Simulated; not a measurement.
Unnamed-code run on ZnS (R3m, 2 atoms in the cell): self-consistent single point.

Level of theory: PBE (plane waves, PAW; the unnamed code).

The change in words: lattice scaled by 0.98; basis.ecutrho_ratio: default → 16. Reference geometry:
```yaml
crystal:
  lattice:
    - [0.00000, 2.71853, 2.71853]
    - [2.71853, 0.00000, 2.71853]
    - [2.71853, 2.71853, 0.00000]
  atoms:
    - { symbol: Zn, position: [0.00531, 0.00531, 0.00531] }
    - { symbol: S, position: [0.25000, 0.25000, 0.25000] }
```

Reference input (self-consistent single point, DFT, PBE, plane waves, default PAW files): basis.ecutwfc = 420 eV; kpoints.mp_grid.grid = 8 8 8; hamiltonian.xc = pbe; hamiltonian.pseudopotentials = {kind: paw} (the program's default PAW files); scf.occupations.method = fermi_dirac; scf.occupations.width = 0.02 eV. This run's input differs from it in these lines:

Input for the unnamed code:
```diff
@@ -2,5 +2,5 @@
   lattice:
-    - [0.000000, 2.718525, 2.718525]
-    - [2.718525, 0.000000, 2.718525]
-    - [2.718525, 2.718525, 0.000000]
+    - [0.000000, 2.664154, 2.664154]
+    - [2.664154, 0.000000, 2.664154]
+    - [2.664154, 2.664154, 0.000000]
   atoms:
@@ -10,2 +10,3 @@
   ecutwfc: 420.0 eV
+  ecutrho_ratio: 16
 kpoints:
```

Output (repeated stretches shortened):

```
SCF iter   1: F=—  HF=-4222.687354 eV  |F-HF|=—  |Δ(HF+E_count)|=         —  Δρ=5.80e-4  dr2=1.40e-4  ethr=1.77e-3  ⟨swp⟩=6.1  Hψ=5169  notcnv=0
all-band conjugate gradients solve this SCF's bands
preconditioner: auto → none
SCF iter   2: F=—  HF=-4222.687427 eV  |F-HF|=—  |Δ(HF+E_count)|=   7.28e-5  Δρ=5.43e-4  dr2=5.23e-5  ethr=7.77e-7  ⟨swp⟩=2.5  Hψ=2113  notcnv=0
SCF iter   3: F=—  HF=-4222.687453 eV  |F-HF|=—  |Δ(HF+E_count)|=   2.59e-5  Δρ=1.61e-4  dr2=7.10e-6  ethr=2.90e-7  ⟨swp⟩=2.0  Hψ=1362  notcnv=0
SCF iter   4: F=—  HF=-4222.687462 eV  |F-HF|=—  |Δ(HF+E_count)|=   9.41e-6  Δρ=6.47e-5  dr2=1.02e-6  ethr=3.95e-8  ⟨swp⟩=2.0  Hψ=1365  notcnv=0
SCF iter   5: F=—  HF=-4222.687464 eV  |F-HF|=—  |Δ(HF+E_count)|=   2.16e-6  Δρ=3.35e-5  dr2=2.87e-7  ethr=5.67e-9  ⟨swp⟩=2.0  Hψ=1430  notcnv=0
SCF iter   6: F=-4222.687465 eV  HF=-4222.687465 eV  |F-HF|=8.91e-9  |Δ(HF+E_count)|=   5.27e-7  Δρ=3.33e-6  dr2=1.54e-9  ethr=5.56e-10  ⟨swp⟩=5.0  Hψ=4021  notcnv=0
SCF 1 converged in 6 iterations: F = -4222.687465 eV  dr2 = 1.54e-9
Free energy (F): -4222.687465 eV
Internal energy: -4222.687465 eV  (E = F + TS)
E sigma→0 (E₀):  -4222.687465 eV
Fermi energy:    7.518235 eV
--- Forces (eV/Å), atoms counted from 1 ---
  atom   1  Zn    -0.21220856    -0.21220856    -0.21220856
  atom   2  S      0.21221076     0.21221076     0.21221076
--- Stress (GPa, compression-positive) ---
        5.248218       0.959358       0.959358
        0.959358       5.248218       0.959358
        0.959358       0.959358       5.248218
  P = ⅓ Tr σ = 5.2482 GPa (52.482 kbar)
  The stress holds the Pulay correction. Without it, at fixed plane waves, as pw.x and ABINIT print it: P = 5.1740 GPa
```

The run converged in 6 iterations. Against the reference run the free energy goes up by 19.6 meV/atom, the pressure goes from 0.34 to 5.25 GPa, the largest force goes from 0.304 to 0.368 eV/Å and the gap on the mesh goes from 2.006 to 2.272 eV.

The starting cell has typed, rounded lattice constants, without a prior relaxation at this level. Its lattice was rescaled by up to half a per cent. One atom was moved a little off its site on purpose. For this run, on top of that: lattice scaled by 0.98. The unnamed code's pressure includes its estimate of the finite-basis (Pulay) stress.
